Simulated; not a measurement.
# A hypothetical structure for AgRuS2, part 2 of 2

Starting from a made-up structure for AgRuS2, the aim is the relaxed cell, its shortest contacts and, where a second run follows, its electronic structure.

DFT, PBE, plane-wave PAW, files of the set soft_1, scalar-relativistic, no spin, cell and ions relaxed at zero pressure; PAW set soft_1 (the session's first sound run).

So far: Set-up; Relaxing cell and atoms.

### 3. Electronic structure of the relaxed cell

A second self-consistent run takes a narrower smearing and the mesh shown in its input; the bands follow along the standard path of the relaxed lattice.

This step: DFT, PBE, plane-wave PAW, files of the set soft_1, scalar-relativistic, no spin, bands and density of states at the relaxed cell; PAW set soft_1.

input.yaml

```yaml
crystal:
  lattice:
    - [7.5977751785, 0.0, -0.1400143427]
    - [0.0, 3.4710889365, 0.0]
    - [-3.6818329024, 0.0, 6.2134968341]
  atoms:
    - { symbol: Ag, position: [0.5, 0.0, 0.5] }
    - { symbol: Ag, position: [0.0, 0.0, 0.5] }
    - { symbol: Ru, position: [0.0, 0.0, 0.0] }
    - { symbol: Ru, position: [0.5, 0.5, 0.0] }
    - { symbol: S, position: [0.1961883254, 0.5, 0.0001942151] }
    - { symbol: S, position: [0.3662878126, 0.0, 0.7327526764] }
    - { symbol: S, position: [0.6337121874, 0.0, 0.2672473236] }
    - { symbol: S, position: [0.8038116746, 0.5, 0.9998057849] }
kpoints:
  mp_grid: { grid: [6, 10, 6] }
  band_path:
    path:
      - [[0.0, 0.0, 0.0], [-0.69091302, 0.0, 0.34545651], [-0.5, 0.0, 0.0], [-0.5, -0.5, 0.0], [-0.69091302, -0.5, 0.34545651], [0.0, -0.5, 0.0], [0.0, 0.0, 0.0], [0.0, 0.0, -0.5], [-0.30908698, 0.0, -0.34545651], [-0.30908698, -0.5, -0.34545651], [0.0, -0.5, -0.5], [0.0, 0.0, -0.5]]
      - [[0.0, -0.5, 0.0], [0.0, -0.5, -0.5]]
    npoints: 6
scf:
  occupations: { method: fermi_dirac, width: 0.03 }
  n_extra_bands: 12
hamiltonian:
  xc: pbe
  pseudopotentials: { kind: paw, paw: { folder: soft_1 } }
output:
  forces: true
  stress: true
  write_bands: true
  dos: { projected: true }
  write_density: true
  write_potential: true
  elf: true
  volumetric_format: npy
```

Started as:

```
> dft run input.yaml --threads 4 --pin off --max-ram 10240MiB --backend cpu --events-out ev --progress --plain --runs-dir out
```

Numbers of over 12 decimals in the logs are rounded to 6 here.

Output:

```text
[...]
Crystal: 8 atoms, lattice volume = 162.076 Å³
Basis set: ecut = 420 eV, 3163 PW (Γ), exchange–correlation on 108×48×100 points (8 copies of the dense FFT grid, shifted against one another)
Bands: 59, of which v1, the nominal top of the filled ones, is band 47 counted from 1 (46 counted from 0)
Symmetry: 4 space group operations
[...]
k-points: 120 of 360
[...]
SCF iter   1: F=—  HF=-30549.648328 eV  |F-HF|=—  |Δ(HF+E_count)|=         —  Δρ=8.21e-2  dr2=1.90e1  ethr=3.10e-3  ⟨swp⟩=6.3  Hψ=28594  notcnv=0  defer=114
[...]
SCF iter  11: F=-30547.362275 eV  HF=-30547.362275 eV  |F-HF|=9.67e-9  |Δ(HF+E_count)|=   1.10e-8  Δρ=2.45e-6  dr2=1.40e-8  ethr=1.06e-10  ⟨swp⟩=18.1  Hψ=55858  notcnv=0
SCF 1 converged in 11 iterations: F = -30547.362275 eV  dr2 = 1.40e-8
[...]
NSCF: frozen V_eff on 74 k-points
SCF converged after 11 iterations
Free energy (F): -30547.362275 eV
[...]
Internal energy: -30547.336576 eV  (E = F + TS)
E sigma→0 (E₀):  -30547.349426 eV
Entropy (-TS):   -0.025699 eV (-3.212 meV/atom)
Fermi energy:    9.542607 eV
[...]
--- Forces (eV/Å), atoms counted from 1 ---
  atom   1  Ag     0.00000000     0.00000000     0.00000000
  atom   2  Ag     0.00000000     0.00000000     0.00000000
  atom   3  Ru     0.00000000     0.00000000     0.00000000
  atom   4  Ru     0.00000000     0.00000000     0.00000000
  atom   5  S      0.01588867     0.00000000    -0.00033193
  atom   6  S      0.00131022     0.00000000     0.03517074
  atom   7  S     -0.00131022     0.00000000    -0.03517074
  atom   8  S     -0.01588867     0.00000000     0.00033193
  max |Σ_I F_I| component: 2.66e-18 eV/Å
--- Stress (GPa, compression-positive) ---
       -0.012903       0.000000      -0.011485
        0.000000       0.050152       0.000000
       -0.011485       0.000000      -0.163160
  P = ⅓ Tr σ = -0.0420 GPa (-0.420 kbar)
--- Band table (eV; the first three rows and the last of 120) ---
  k-point 0: bands = [... 43 lower, 8.5579, 8.6913, 8.7409, 8.9904, 9.1337, 10.9632, 12.0671, 12.8000, ... 8 higher]
  k-point 1: bands = [... 43 lower, 8.4920, 8.7338, 8.7990, 9.0545, 9.0993, 10.9424, 12.0034, 12.6564, ... 8 higher]
  k-point 2: bands = [... 43 lower, 8.4511, 8.7247, 8.9207, 9.0406, 9.2198, 10.9194, 11.8601, 12.3597, ... 8 higher]
  k-point 119: bands = [... 43 lower, 8.3064, 8.7760, 9.2215, 9.3045, 9.8674, 10.8780, 11.0610, 12.5074, ... 8 higher]
```

Wall time 8.2 s (4 threads of AMD EPYC 9R45 (Zen 5), shared host); peak memory 1.2 GiB.

Numbers from this step:

```yaml
free_energy: -30547.3623 eV
energy_at_zero_smearing: -30547.3494 eV
smearing_term_ts: 0.02570 eV
fermi_energy: 9.543 eV
pressure: -0.04197 GPa
```

bands.tsv at the labelled points (eV, zero at the Fermi level; the bands that come nearest the Fermi level along the path):

```tsv
point	band 44	band 45	band 46	band 47	band 48	band 49	band 50	band 51
Γ	-0.98	-0.85	-0.80	-0.55	-0.41	1.42	2.52	3.26
X	-0.82	-0.80	-0.49	-0.28	-0.15	0.93	2.78	2.95
S	-0.94	-0.81	-0.48	-0.21	0.07	0.66	2.77	2.95
R	-1.24	-0.77	-0.32	-0.24	0.33	1.34	1.51	2.96
A	-0.78	-0.75	-0.27	-0.24	0.27	1.40	1.60	2.62
Z	-0.33	-0.24	-0.08	-0.03	-0.02	0.96	1.58	2.18
Γ	-0.98	-0.85	-0.80	-0.55	-0.41	1.42	2.52	3.26
Y	-1.20	-0.82	-0.79	-0.36	-0.24	1.37	2.25	2.66
X1	-0.82	-0.80	-0.49	-0.28	-0.15	0.93	2.78	2.95
A1	-0.78	-0.75	-0.27	-0.24	0.27	1.40	1.60	2.62
T	-0.87	-0.25	-0.23	0.08	0.17	0.90	2.38	2.38
Y	-1.20	-0.82	-0.79	-0.36	-0.24	1.37	2.25	2.66
Z	-0.33	-0.24	-0.08	-0.03	-0.02	0.96	1.58	2.18
T	-0.87	-0.25	-0.23	0.08	0.17	0.90	2.38	2.38
```

States per cell as run, both spins, in windows of 1 eV, from dos.tsv (zero at the Fermi level): Near the top, bands beyond those computed are missing, so counts there can be too low.

```csv
from,to,total
-8,-7,0.00
-7,-6,1.36
-6,-5,6.91
-5,-4,7.22
-4,-3,16.32
-3,-2,7.38
-2,-1,5.69
-1,0,9.25
0,1,3.16
1,2,1.79
2,3,2.98
3,4,3.70
4,5,4.21
5,6,1.75
```

Below -8 eV lie 40.0 more states.

Valence density in the ac plane at fractional y = 0.000, with atoms of Ag and Ru and S within 0.2 Å of it. It is the smooth field of the valence electrons, not physical close to the nuclei.

Values in e/Å³, 10 rows by 16 columns, each cell a mean:
```
 6  2  0  0  0  0  0  0  0  0  0  0  0  0  3  7
 0  0  0  0  0  1  1  1  0  0  0  0  0  0  1  1
 0  0  0  0  1  1  1  1  0  0  0  0  0  0  0  0
 2  2  1  1  1  1  1  1  2  2  1  0  0  0  0  0
15  7  1  0  0  0  1  8 15  7  1  0  0  0  1  8
 8  2  0  0  0  0  3 11  8  2  1  0  0  1  3 11
 0  0  0  0  0  0  1  1  1  1  1  1  1  0  1  1
 0  0  0  0  0  0  0  0  1  1  1  1  0  0  0  0
 2  2  1  0  0  0  0  0  1  1  1  0  0  0  0  0
 9  5  1  0  0  0  0  0  0  0  0  0  0  0  1  6
```
Columns run along a (7.6 Å), rows up along c (7.2 Å). Atoms in or near the plane, at fractional coordinates: Ag at (0.50, 0.50), Ag at (0.00, 0.50), Ru at (0.00, 0.00), S at (0.37, 0.73), S at (0.63, 0.27).

ELF in the ac plane at fractional y = 0.000, with atoms of Ag and Ru and S within 0.2 Å of it. It is the smooth field of the valence electrons, not physical close to the nuclei.

Ten even steps from '0' (0.02) to '9' (0.87), each cell a mean:
```
664210001221100012476
632100035664100012466
321001478886200012354
110015863586200012332
100148710596210011221
111269514972111101111
332269779733332100012
554259985245542100124
864236642477531111246
863122224697423442258
542100124664247873256
321000134433698993244
110000122227953894222
111110011269402883111
122211001487215851001
233221000478777510011
565321000378864100123
666321000234320001236
576310000111100001366
```
Columns run along a (7.6 Å), rows up along c (7.2 Å). Atoms in or near the plane, at fractional coordinates: Ag at (0.50, 0.50), Ag at (0.00, 0.50), Ru at (0.00, 0.00), S at (0.37, 0.73), S at (0.63, 0.27).

Electrostatic potential energy in the ac plane at fractional y = 0.000, with atoms of Ag and Ru and S within 0.2 Å of it. With pseudopotentials it is smooth inside the atoms' cores, unlike the true potential.

Ten even steps from '0' (-41 eV) to '9' (14 eV), each cell a mean:
```
006999999999999998400
169999999889999998400
899999975478999998755
999999621158999999989
999997223169999999999
999985122489999999999
766885224776679999998
444787678644458999985
754799997466458999854
845899985586479999646
458999974454688888545
689999975457764478644
999999988788421278878
999999999985132389999
999999999983122699999
877899999974237999999
313799999987789999997
001699999999999999961
002899999999999999710
```
Columns run along a (7.6 Å; values clipped at the 3rd and 97th percentile), rows up along c (7.2 Å). Atoms in or near the plane, at fractional coordinates: Ag at (0.50, 0.50), Ag at (0.00, 0.50), Ru at (0.00, 0.00), S at (0.37, 0.73), S at (0.63, 0.27).

### 4. Outcome

| Property | Result |
| --- | --- |
| space group, relaxed | Cmmm |
| conventional cell | a = 7.599, b = 12.289, c = 3.471 Å; α = 90.0°, β = 90.0°, γ = 90.0° |
| volume per atom | 20.26 Å³ (guess 21.97) |

**Reading.** AgRuS2 relaxes to Cmmm with a = 7.599, b = 12.289 and c = 3.471 Å. The guessed volume was 8 % too large. The symmetry rose from P2/m to Cmmm, so the distortion of the structure type doesn't survive with these elements. Bands cross the Fermi level, so it is a metal or semimetal at this level. On the 6×10×6 mesh with the narrower smearing (relaxed on 4×8×4) the largest force component is 0.035 eV/Å and the largest stress component is 0.163 GPa, against the relaxation's thresholds of 0.015 eV/Å and 0.05 GPa. The cutoff wasn't tested. No dispersion term is used, so weakly bound directions may come out too long. The runs have no spin, and magnetism wasn't tested. Nothing here tests whether the compound is stable against decomposition.

[Logs are printed without paths, hosts, clocks, repeated set-up lines and the standing remarks that a program may print on its own settings, such as how far it seeks lower states.]

[Hosts, paths, dates, database ids (printed as entryN), source tags and the programs' standing remarks are cut or masked in the printed files.]
